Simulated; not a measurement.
**Moving the knobs of a GW run on OsClF (1T monolayer (Janus))**

A base run on OsClF (1T monolayer (Janus)), then changed inputs.

Program: an electronic-structure code. Level of theory: G0W0 on PBEsol, plane waves, PAW. Results are calculated unless marked as measured.

### 1. Starting point

The cell holds 3 atoms: 1 Os, 1 F and 1 Cl. Its edges and angles: a = 3.437 Å, b = 3.437 Å, c = 27.400 Å, α = 90.0°, β = 90.0°, γ = 120.0°. Vacuum lies along c.

Structure file:

```cif
data_structure
_symmetry_space_group_name_H-M 'P 1'
_symmetry_Int_Tables_number 1
_cell_length_a 3.4367
_cell_length_b 3.4367
_cell_length_c 27.4000
_cell_angle_alpha 90.000
_cell_angle_beta 90.000
_cell_angle_gamma 120.000
_cell_volume 280.26
loop_
_atom_site_label
_atom_site_type_symbol
_atom_site_fract_x
_atom_site_fract_y
_atom_site_fract_z
_atom_site_occupancy
Os1 Os 0.00000 0.00000 0.49978 1
F2 F 0.33333 0.66667 0.53833 1
Cl3 Cl 0.66667 0.33333 0.46167 1
```

The structure was relaxed with PBEsol. The runs that relaxed it are not among those shown. Spin-orbit coupling is left out unless a step names it. The default PAW set here is soft_2. Its files were made with PBE. The Coulomb interaction is cut off across the vacuum.

### 2. The base run: 6×6×1 mesh, 173 empty bands, screening to 42 eV

G0W0 replaces the xc potential by the self-energy, built once from these orbitals. Only a window of levels is corrected, while the sums run over the empty bands that the input names.

input.yaml

```yaml
crystal:
  lattice:
    - [3.436665523, 0.0, 0.0]
    - [-1.7183327615, 2.9762396473, 0.0]
    - [0.0, 0.0, 27.4]
  atoms:
    - { symbol: Os, position: [0.0, 0.0, 0.4997844686] }
    - { symbol: F, position: [0.3333333333, 0.6666666667, 0.5383268883] }
    - { symbol: Cl, position: [0.6666666667, 0.3333333333, 0.4616731117] }
  periodic: [true, true, false]
kpoints:
  mp_grid: { grid: [6, 6, 1] }
hamiltonian:
  xc: pbesol
scf:
  occupations: { method: fixed }
gw:
  n_empty_bands: 173
  ecut_chi: 42.0
  qp_bands: [v2, c2]
  qp_kpoints: band_edges
  screening: { model: contour_deformation }
```

Command:

```
> dft run input.yaml --threads 8 --pin off --max-ram 13824MiB --backend cpu --events-out ev --progress --plain --runs-dir out
```

Numbers of over 12 decimals in the logs are rounded to 6 here.

The log of the run:

```text
Engine: dft, aarch64-unknown-linux-gnu
Pseudopotentials: kind: paw
Pseudopotential: Os, paw, valence charge 16, recommended cutoff 420 eV (normal), Os.paw
Pseudopotential: F, paw, valence charge 7, recommended cutoff 420 eV (normal), F.paw
Pseudopotential: Cl, paw, valence charge 7, recommended cutoff 420 eV (normal), Cl.paw
Functional definition: PBEsol
  exchange = pbesol_x
  correlation = pbesol_c
Crystal: 3 atoms, lattice volume = 280.257 Å³
Basis set: ecut = 420 eV, 5431 PW (Γ)
Bands: 19, of which v1, the nominal top of the filled ones, is band 15 counted from 1 (14 counted from 0)
Symmetry: 6 space group operations
Space group: P3m1 (ITA 156), of the structure as read, at distance tolerance 6.5e-5 Å
k-points: 7 of 36 (time reversal used)
Non-local potential: Os, projectors of the file, l = 0: 3, l = 1: 2, l = 2: 2, l = 3: 1
Non-local potential: F, projectors of the file, l = 0: 2, l = 1: 2, l = 2: 1
Non-local potential: Cl, projectors of the file, l = 0: 2, l = 1: 2, l = 2: 2
PAW form: soft (Blöchl's): semilocal exchange-correlation on the pseudo side does not see the compensation charge
PAW frozen core: Os, regenerated for the run's functional, and the local potential with it (the file was generated under x = pbe(κ = 0.804, μ = 0.219515), c = pbe(β = 0.066725))
PAW frozen core: F, regenerated for the run's functional, and the local potential with it (the file was generated under x = pbe(κ = 0.804, μ = 0.219515), c = pbe(β = 0.066725))
PAW frozen core: Cl, regenerated for the run's functional, and the local potential with it (the file was generated under x = pbe(κ = 0.804, μ = 0.219515), c = pbe(β = 0.066725))
PAW one-centre angular grid: Os, 590 points (default); XC on 64 Gauss nodes
PAW one-centre angular grid: F, 110 points (default); XC on 64 Gauss nodes
PAW one-centre angular grid: Cl, 110 points (default); XC on 64 Gauss nodes
Initial density: superposition of atomic densities (neutral atoms: chi_scale 0, normalization atom), corrected by the library's trained network
Initial wavefunctions: pseudopotential atomic-orbital guess
Functional: x = pbesol(κ = 0.804, μ = 0.123457), c = pbesol(β = 0.046)
SCF iter   1: F=—  HF=-13109.785636 eV  |F-HF|=—  |Δ(HF+E_count)|=         —  Δρ=5.45e-3  dr2=1.11e-1  ethr=1.77e-3  ⟨swp⟩=7.9  Hψ=869  notcnv=0  defer=14
preconditioner: auto → none  [insulator: Δε(μ)=1.353 eV  Ē_g=9.645 eV  n_scr=16 (ndim 8)  ℏωp=9.9 eV  f_vac=0.810  ε∞_Penn≈2.1]
SCF iter   2: F=—  HF=-13109.798904 eV  |F-HF|=—  |Δ(HF+E_count)|=   1.33e-2  Δρ=4.14e-3  dr2=2.30e-1  ethr=3.70e-4  ⟨swp⟩=4.7  Hψ=384  notcnv=0  defer=13
SCF iter   3: F=—  HF=-13109.766473 eV  |F-HF|=—  |Δ(HF+E_count)|=   3.24e-2  Δρ=1.82e-3  dr2=1.36e-2  ethr=3.70e-4  ⟨swp⟩=3.6  Hψ=219  notcnv=0  defer=14
[...]
E_ewald      = 20886.499234
  E_core_change = 0.368808  (= ΣΔE_core)
  E_smearing   = -0.000000  (= −TS)
  E_closure    = 0.000000  (closes the sum)
  Σ components = -13109.766772   (vs F -13109.766772, Δ=0.00e0)
--- Band table (eV; the first three rows and the last of 7) ---
  k-point 0: bands = [... 11 lower, -9.8816, -6.3363, -6.3363, -4.9457, -2.2989 (-2.2989°), -2.2989 (-2.2989°), -2.1505, -0.7908]
  k-point 1: bands = [... 11 lower, -9.7136, -6.2785, -5.9646, -4.8825, -3.0112, -2.4101, -1.4150, -0.2703]
  k-point 2: bands = [... 11 lower, -9.8186, -6.1912, -5.4334, -5.2258, -3.3374, -2.5144, 0.2198, 0.3939]
  k-point 6: bands = [... 11 lower, -10.5762, -5.8721, -5.6768, -5.2241, -3.2443, -2.4930, 1.0357, 2.2162]
  ° read free of the cell's end (the report's vacuum.weakly_bound_levels)
--- G₀W₀: contour deformation, 7 samples at zero and on the imaginary axis and 2 off it, 36 q-points, 173 empty bands' worth ---
  eigenvalues of the whole cell's RPA ε∞ on this k-mesh (on a slab, of 1 + 4πα/V) = 1.1144, 3.0600, 3.0600; static W/v taken at q = 0 is 0.544301
  gw.qp_kpoints: band_edges: 7 of 7 stored k-points solved, in 1 pass; an edge of the gap read off the rows below is read off those points alone
  `?` marks the rows in doubt; gw_qp.tsv's column doubts and the gw_qp event give each row's grounds
    ik  band        ε_KS         Σx   Σc(E_QP)       V_xc       Z   E_QP_lin       E_QP  E_QP is
     0    14     -6.3363   -25.1342     3.7058   -21.5414  0.6075    -6.2247    -6.2233  root
     0    15     -4.9457   -23.2486     3.0060   -20.1834  0.6658    -5.0050    -5.0048  root
     0    16     -2.2989   -17.7188    -4.4654   -23.2401  0.6403    -1.1278    -1.2432  root ?
     0    17     -2.2989   -17.7188    -4.4654   -23.2401  0.6403    -1.1278    -1.2432  root ?
     1    14     -5.9646   -25.8355     3.7157   -22.1806  0.6349    -5.9041    -5.9038  root
     1    15     -4.8825   -25.1991     3.3234   -21.8348  0.6672    -4.9234    -4.9233  root
     1    16     -3.0112   -15.3231    -3.9462   -20.2693  0.6877    -1.9166    -2.0113  root
     1    17     -2.4101   -17.6333    -4.5041   -23.2056  0.6467    -1.2162    -1.3418  root ?
     2    14     -5.4334   -26.5922     3.6257   -23.0287  0.6566    -5.3714    -5.3711  root
     2    15     -5.2258   -25.9297     3.3488   -22.6102  0.6556    -5.1966    -5.1965  root
     2    16     -3.3374   -16.9039    -3.7093   -21.6302  0.6860    -2.2352    -2.3203  root
     2    17     -2.5144   -18.0075    -4.4854   -23.5637  0.6488    -1.3140    -1.4437  root ?
[...]
3    17     -2.5043   -18.5131    -4.3855   -23.9500  0.6455    -1.3272    -1.4529  root ?
[...]
4    17     -2.6717   -16.7022    -4.1452   -21.8762  0.6692    -1.5316    -1.6429  root ?
[...]
5    16     -3.4381   -17.7489    -3.9212   -22.7305  0.6806    -2.2820    -2.3776  root
     5    17     -2.5424   -18.2871    -4.4314   -23.7586  0.6503    -1.3786    -1.5023  root ?
     6    14     -5.6768   -25.8148     2.9651   -22.8936  0.6604    -5.6330    -5.6328  root
     6    15     -5.2241   -26.3244     3.6175   -22.6859  0.6657    -5.2451    -5.2451  root
     6    16     -3.2443   -18.1386    -3.5101   -22.6788  0.6748    -2.1174    -2.2142  root
     6    17     -2.4930   -19.1533    -4.8252   -25.0378  0.6391    -1.3019    -1.4338  root ?
[key lines of the parts left out:]
SCF converged after 9 iterations
Free energy (F): -13109.766772 eV
Fermi energy:    -4.882453 eV
```

Run time: 36 s. Hardware: 8 threads of Arm Neoverse N1, shared host; peak memory 2.1 GiB.

This step gave:

| Item | Value |
| --- | --- |
| bands summed | 188 |
| plane waves in the screening matrix | 167 |
| q-points in the mesh | 36 |
| G0W0 gap on the mesh | 2.525 eV |
| k of the valence top | 0, 0.1667, 0 |
| k of the conduction bottom | 0, -0.5, 0 |
| starting gap on the mesh | 1.424 eV |
| Z at the valence top | 0.6672 |
| Z at the conduction bottom | 0.6796 |
| least direct G0W0 gap on the computed points | 2.753 eV |

The gap on the mesh goes from 1.42 eV to 2.53 eV, a correction of +1.10 eV. Between the two edge states, bare exchange in place of the xc potential would open the gap by 8.58 eV, and correlation takes back 7.48 eV.

### 3. Variant: frequency model

input.yaml: that of step 2 with these lines changed.

```diff
@@ -21,2 +21,2 @@
   qp_kpoints: band_edges
-  screening: { model: contour_deformation }
+  screening: { model: godby_needs }
```

The log of the run:

```text
[...]
Crystal: 3 atoms, lattice volume = 280.257 Å³
Basis set: ecut = 420 eV, 5431 PW (Γ)
Bands: 19, of which v1, the nominal top of the filled ones, is band 15 counted from 1 (14 counted from 0)
[... 1 set-up line left out ...]
[...]
k-points: 7 of 36 (time reversal used)
[...]
SCF iter   1: F=—  HF=-13109.785636 eV  |F-HF|=—  |Δ(HF+E_count)|=         —  Δρ=5.45e-3  dr2=1.11e-1  ethr=1.77e-3  ⟨swp⟩=7.9  Hψ=869  notcnv=0  defer=14
[...]
SCF iter   9: F=-13109.766772 eV  HF=-13109.766772 eV  |F-HF|=5.31e-9  |Δ(HF+E_count)|=   6.03e-8  Δρ=2.98e-6  dr2=1.61e-8  ethr=3.33e-10  ⟨swp⟩=15.4  Hψ=731  notcnv=0
SCF 1 converged in 9 iterations: F = -13109.766772 eV  dr2 = 1.61e-8
[...]
NSCF: frozen V_eff on 7 k-points
G₀W₀ screening: q 1/7
[... further progress lines ...]
SCF converged after 9 iterations
Free energy (F): -13109.766772 eV
[...]
Internal energy: -13109.766772 eV  (E = F + TS)
E sigma→0 (E₀):  -13109.766772 eV
Fermi energy:    -4.882453 eV
[...]
--- Band table (eV; the first three rows and the last of 7) ---
  k-point 0: bands = [... 11 lower, -9.8816, -6.3363, -6.3363, -4.9457, -2.2989 (-2.2989°), -2.2989 (-2.2989°), -2.1505, -0.7908]
  k-point 1: bands = [... 11 lower, -9.7136, -6.2785, -5.9646, -4.8825, -3.0112, -2.4101, -1.4150, -0.2703]
  k-point 2: bands = [... 11 lower, -9.8186, -6.1912, -5.4334, -5.2258, -3.3374, -2.5144, 0.2198, 0.3939]
  k-point 6: bands = [... 11 lower, -10.5762, -5.8721, -5.6768, -5.2241, -3.2443, -2.4930, 1.0357, 2.2162]
  ° read free of the cell's end (the report's vacuum.weakly_bound_levels)
--- G₀W₀: ω_p = 36.5397 eV, 36 q-points, 173 empty bands' worth ---
[...]
GN-PPA: 311932/1068397 pairs with Re ω̃² < 0 across q-mesh
[...]
0    14     -6.3363   -25.1342     3.6077   -21.5414  0.7776    -6.3214    -6.3214  root
     0    15     -4.9457   -23.2486     2.9737   -20.1834  0.7875    -5.0373    -5.0372  root
     0    16     -2.2989   -17.7188    -4.0268   -23.2401  0.7870    -0.7848    -0.8046  root
     0    17     -2.2989   -17.7188    -4.0268   -23.2401  0.7870    -0.7848    -0.8046  root
     1    14     -5.9646   -25.8355     3.6614   -22.1806  0.7794    -5.9581    -5.9581  root
     1    15     -4.8825   -25.1991     3.3193   -21.8348  0.7851    -4.9274    -4.9274  root
     1    16     -3.0112   -15.3231    -3.7007   -20.2693  0.7980    -1.7533    -1.7658  root
     1    17     -2.4101   -17.6333    -4.0769   -23.2056  0.7872    -0.8948    -0.9147  root
[...]
6    14     -5.6768   -25.8148     2.9344   -22.8936  0.7835    -5.6637    -5.6637  root
     6    15     -5.2241   -26.3244     3.6204   -22.6859  0.7830    -5.2422    -5.2422  root
     6    16     -3.2443   -18.1386    -3.2164   -22.6788  0.7889    -1.9071    -1.9205  root
     6    17     -2.4930   -19.1533    -4.3782   -25.0378  0.7838    -0.9661    -0.9868  root
```

Run time: 34 s. Hardware: 8 threads; peak memory 2.1 GiB.

The G0W0 gap on the mesh is 2.786 eV.

Against the base:

```tsv
setting	base	variant
frequency model	contour deformation	plasmon pole
```

```tsv
quantity	variant	base
starting gap on the mesh	1.424	1.424
G0W0 gap on the mesh	2.786	2.525
least direct G0W0 gap on the computed points	2.999	2.753
Z at the valence top	0.785	0.667
Z at the conduction bottom	0.789	0.680
```

### 4. What came out

* base: 2.53 eV, 36 s
* frequency model: 2.79 eV, 34 s

**Reading.** Frequency model: the gap moves by +0.26 eV. All runs here use a coarse mesh and modest cutoffs; they test settings and are not final values. The mesh in the plane is coarse for a sheet; gap and any exciton binding can still move on denser ones. The runs have no spin polarisation. For a closed low-spin shell that is the natural state; where a d or f shell is open it is a constraint, and the gap is then not the crystal's own. With d states at the gap, one-shot GW leans hard on its start. The many-body steps are scalar-relativistic: spin-orbit coupling is not in them.

[Paths, hosts, dates, memory and timing lines, banners, echoed tables and standing remarks are left out of the program output.]

[Logs are printed without paths, hosts, clocks, repeated set-up lines and the standing remarks that a program may print on its own settings, such as how far it seeks lower states.]

[Runs of the session that timed out or met a known fault of the program may be left out.]

[Cells called generated may have been cut or substituted from an entry of the Crystallography Open Database or the Materials Project.]

[Hosts, paths, dates, database ids (printed as entryN), source tags and the programs' standing remarks are cut or masked in the printed files.]
